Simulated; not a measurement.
The lowest doublet and quartet of FSi (SMILES F[Si]); geometries from B3LYP-D3(BJ)/def2-TZVP, each state relaxed from the structure named, with no frequency check.
Doublet at the quartet's geometry (charge 0, multiplicity 2):
```xyz
2

F      0.00000     0.00000    -0.99015
Si     0.00000     0.00000     0.63653
```

A positive gap puts the quartet lower; no zero-point energy. U- takes an unrestricted doublet. The quartet is unrestricted in single-reference levels.

Frozen-core correlation.

Codes used: unnamed code (Gaussian basis) for Hartree–Fock, density functionals and correlated methods. Values without a source in brackets are computed.

Problem. One of these levels gives -3.225 eV for the gap E(doublet) − E(quartet), vertical, at the quartet's geometry. Which one is it?
A) U-HF/cc-pV(Q+d)Z
B) U-MP2/cc-pV(D+d)Z
C) U-SVWN5/def2-TZVPP

Solution. B, U-MP2/cc-pV(D+d)Z. The others give -2.462 (U-HF/cc-pV(Q+d)Z), -3.771 (U-SVWN5/def2-TZVPP)

The program is a first-principles code.
